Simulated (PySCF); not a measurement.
Gas-phase reaction: SnCl₃ + O₂ ⇌ SnO₂ + 3 Cl

Method: PySCF energies (xtb for GFN2) plus ideal-gas RRHO corrections (1 bar). † marks an energy on the PBE0/def2-TZVP geometry and frequencies; other levels use their own. CCSD(T) freezes the core. Open shells (unrestricted): SnCl₃ (multiplicity 2), O₂ (multiplicity 3), Cl (multiplicity 2, electronic degeneracy 6); the rest are closed-shell singlets. GFN2 has no spin-polarisation term. Spin-orbit splitting is ignored; it lowers the true energy and changes the entropy of Cl. B3LYP is the form with VWN-RPA correlation. Sn: scalar-relativistic def2 core potential, no spin-orbit coupling. SnCl₃, SnO₂: computed as isolated molecules; such fragments, hydroxides, amides, oligomers or adducts are transient or little studied in the gas. CCSD(T) isn't extrapolated to the basis-set limit. The harmonic model lacks anharmonicity and excited electronic states, which grow with temperature; levels with a mode under 35 cm⁻¹ are left out. Soft modes under 120 cm⁻¹ make the harmonic entropy rough for SnCl₃. Warning, large T1 diagnostic: SnO₂ (CCSD(T)/def2-SVP†).

ΔH° and ΔS° at 298 K: B3LYP/def2-TZVP† 671 kJ, 204 J/K; CCSD(T)/def2-SVP† 664 kJ, 204 J/K; GFN2-xTB 478 kJ, 201 J/K; HF/def2-TZVP† 667 kJ, 204 J/K; M06-2X/def2-TZVP† 744 kJ, 204 J/K; PBE/def2-TZVP† 704 kJ, 204 J/K.

### Question
With the heat capacities included, give log10 K (1 bar) at 500, 600, 1400, 1600, 2500 K from B3LYP/def2-TZVP†, CCSD(T)/def2-SVP†, GFN2-xTB, HF/def2-TZVP†, M06-2X/def2-TZVP†, PBE/def2-TZVP†.

### Answer
| T (K) | B3LYP/def2-TZVP† | CCSD(T)/def2-SVP† | GFN2-xTB | HF/def2-TZVP† | M06-2X/def2-TZVP† | PBE/def2-TZVP† |
|---|---|---|---|---|---|---|
| 500 | -59.4 | -58.7 | -39.4 | -58.9 | -67.1 | -62.8 |
| 600 | -47.7 | -47.1 | -31.1 | -47.3 | -54.1 | -50.6 |
| 1400 | -14.1 | -13.9 | -7.1 | -14.0 | -16.9 | -15.3 |
| 1600 | -11.0 | -10.7 | -4.8 | -10.8 | -13.4 | -12.0 |
| 2500 | -3.0 | -2.8 | 0.9 | -2.9 | -4.5 | -3.6 |
